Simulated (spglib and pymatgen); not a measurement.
**KLi₆IrO₆: one structure**

A powder of KLi₆IrO₆ is trigonal.

Simulated powder pattern, Cu Kα, λ = 1.54184 Å (kinematic, ideal powder, no thermal factors, no anomalous dispersion; the 18 strongest lines at most, above 1 %, up to 2θ = 90°):

```tsv
2θ (°)	I/Imax (%)
17.43	100
21.45	97
27.67	58
27.77	42
35.27	23
35.35	11
37.60	24
41.65	65
43.50	15
43.69	18
47.38	18
52.50	16
54.06	20
57.35	11
57.41	11
58.98	14
61.75	19
61.95	12
```

Question: Assign Miller indices and find the cell.

Answer: Centring R, a = b = 8.2868 Å, c = 7.2173 Å, α = β = 90.00°, γ = 120.00°. Lines: 17.43° (1 0 -1 1), 21.45° (1 1 -2 0), 27.67° (0 1 -1 2), 27.77° (0 2 -2 1), 35.27° (2 0 -2 2), 35.35° (2 1 -3 1), 37.60° (3 0 -3 0), 41.65° (1 2 -3 2), 43.50° (1 1 -2 3), 43.69° (2 2 -4 0), 47.38° (1 3 -4 1), 52.50° (3 1 -4 2), 54.06° (0 3 -3 3)+(3 0 -3 3), 57.35° (0 4 -4 2), 57.41° (3 2 -5 1), 58.98° (4 1 -5 0), 61.75° (2 1 -3 4), 61.95° (2 3 -5 2). The structure behind the pattern has space group R-3m, hexagonal axes (No. 166); the lines alone need not fix it.

Coordinates from mp-14466 of the Materials Project (computed, not measured). (spglib and pymatgen; tolerance 0.01 Å.)
